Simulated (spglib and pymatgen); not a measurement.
A powder of K2CuBiCl6 is cubic.

Simulated powder pattern, Cu Kα1, λ = 1.54056 Å (kinematic, ideal powder, no thermal factors, no anomalous dispersion; the 18 strongest lines at most, above 1 %, up to 2θ = 90°):

```tsv
2θ (°)	I/Imax (%)
14.65	35
16.93	100
24.03	100
28.26	33
34.24	81
37.42	20
38.43	51
42.27	46
49.21	54
52.41	26
55.48	22
61.31	18
64.11	12
66.84	24
68.85	11
74.73	15
77.29	11
82.34	23
```

**Question.** Index the lines and give the lattice centring and cell parameters.

**Answer.** With 1/d² = (h² + k² + l²)/a², the values of sin²θ stand in the ratios 3 : 4 : 8 : 11 : 16 : 19 : 20 : 24 : 32 : 36 : 40 : 48 : 52 : 56 : 59 : 68 : 72 : 80. Centring F, a = b = c = 10.4662 Å, α = β = γ = 90.00°. Lines: 14.65° (111), 16.93° (200), 24.03° (220), 28.26° (311), 34.24° (400), 37.42° (331), 38.43° (420), 42.27° (422), 49.21° (440), 52.41° (442)+(600), 55.48° (620), 61.31° (444), 64.11° (640), 66.84° (642), 68.85° (731)+(553), 74.73° (644)+(820), 77.29° (822)+(660), 82.34° (840). The structure behind the pattern has space group Fm-3m (No. 225); the lines alone need not fix it.

The structure is the DFT-relaxed one (GGA, GGA+U or r2SCAN) of Materials Project entry mp-1110871. Worked out with spglib and pymatgen to 0.01 Å.
